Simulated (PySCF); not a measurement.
Constitutional and geometric isomers with formula C2H3NO. Isolated molecules, 0 K electronic values unless said otherwise. One relaxed conformer stands for each flexible species; it need not be the lowest. Strings in code marks are SMILES.

The HOMO from two functionals at the same geometries (B3LYP-D3(BJ)/def2-TZVP), both in PySCF: PBE-D3(BJ)/def2-TZVP and B3LYP-D3(BJ)/def2-TZVP. B3LYP has the VWN-RPA correlation part, as in Gaussian. 

```json
[
 {"species": "`[H]/N=C1\\CO1`", "PBE-D3(BJ)/def2-TZVP (eV)": "-6.50"},
 {"species": "`N=C=CO`", "PBE-D3(BJ)/def2-TZVP (eV)": "-4.91"},
 {"species": "`NC#CO`", "PBE-D3(BJ)/def2-TZVP (eV)": "-4.84"},
 {"species": "`NC=C=O`", "PBE-D3(BJ)/def2-TZVP (eV)": "-5.55"}
]
```

What does B3LYP-D3(BJ)/def2-TZVP give for each?


- `[H]/N=C1\CO1`: -7.77
- `N=C=CO`: -5.99
- `NC#CO`: -5.91
- `NC=C=O`: -6.61
Over these rows, drawn at random from the members with no instability flagged (it was tested for open shells, ions and some series alone), PBE minus B3LYP-D3(BJ): mean +1.12 eV, from +1.06 eV to +1.27 eV.
